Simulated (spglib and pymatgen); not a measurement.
# ScTa(PbO3)2 in Fm-3m

Space group Fm-3m (No. 225); a = b = c = 8.211 Å, α = β = γ = 90.00°

| atom | site | symmetry | x | y | z |
|---|---|---|---|---|---|
| Sc | 4a | m-3m | 0.0000 | 0.0000 | 0.0000 |
| Ta | 4b | m-3m | 0.5000 | 0.5000 | 0.5000 |
| Pb | 8c | -43m | 0.2500 | 0.2500 | 0.2500 |
| O | 24e | 4m.m | 0.0000 | 0.0000 | 0.2562 |

Question: Expand the sites to the full conventional cell.

Answer: 40 atoms, in fractional coordinates:

| atom | x | y | z |
|---|---|---|---|
| Sc | 0.0000 | 0.0000 | 0.0000 |
| Sc | 0.0000 | 0.5000 | 0.5000 |
| Sc | 0.5000 | 0.0000 | 0.5000 |
| Sc | 0.5000 | 0.5000 | 0.0000 |
| Ta | 0.0000 | 0.0000 | 0.5000 |
| Ta | 0.0000 | 0.5000 | 0.0000 |
| Ta | 0.5000 | 0.0000 | 0.0000 |
| Ta | 0.5000 | 0.5000 | 0.5000 |
| Pb | 0.2500 | 0.2500 | 0.2500 |
| Pb | 0.2500 | 0.2500 | 0.7500 |
| Pb | 0.2500 | 0.7500 | 0.2500 |
| Pb | 0.2500 | 0.7500 | 0.7500 |
| Pb | 0.7500 | 0.2500 | 0.2500 |
| Pb | 0.7500 | 0.2500 | 0.7500 |
| Pb | 0.7500 | 0.7500 | 0.2500 |
| Pb | 0.7500 | 0.7500 | 0.7500 |
| O | 0.0000 | 0.0000 | 0.2562 |
| O | 0.0000 | 0.0000 | 0.7438 |
| O | 0.0000 | 0.2438 | 0.5000 |
| O | 0.0000 | 0.2562 | 0.0000 |
| O | 0.0000 | 0.5000 | 0.2438 |
| O | 0.0000 | 0.5000 | 0.7562 |
| O | 0.0000 | 0.7438 | 0.0000 |
| O | 0.0000 | 0.7562 | 0.5000 |
| O | 0.2438 | 0.0000 | 0.5000 |
| O | 0.2438 | 0.5000 | 0.0000 |
| O | 0.2562 | 0.0000 | 0.0000 |
| O | 0.2562 | 0.5000 | 0.5000 |
| O | 0.5000 | 0.0000 | 0.2438 |
| O | 0.5000 | 0.0000 | 0.7562 |
| O | 0.5000 | 0.2438 | 0.0000 |
| O | 0.5000 | 0.2562 | 0.5000 |
| O | 0.5000 | 0.5000 | 0.2562 |
| O | 0.5000 | 0.5000 | 0.7438 |
| O | 0.5000 | 0.7438 | 0.5000 |
| O | 0.5000 | 0.7562 | 0.0000 |
| O | 0.7438 | 0.0000 | 0.0000 |
| O | 0.7438 | 0.5000 | 0.5000 |
| O | 0.7562 | 0.0000 | 0.5000 |
| O | 0.7562 | 0.5000 | 0.0000 |

The structure is the DFT-relaxed one (GGA, GGA+U or r2SCAN) of Materials Project entry mp-550579. (spglib and pymatgen; tolerance 0.01 Å.)
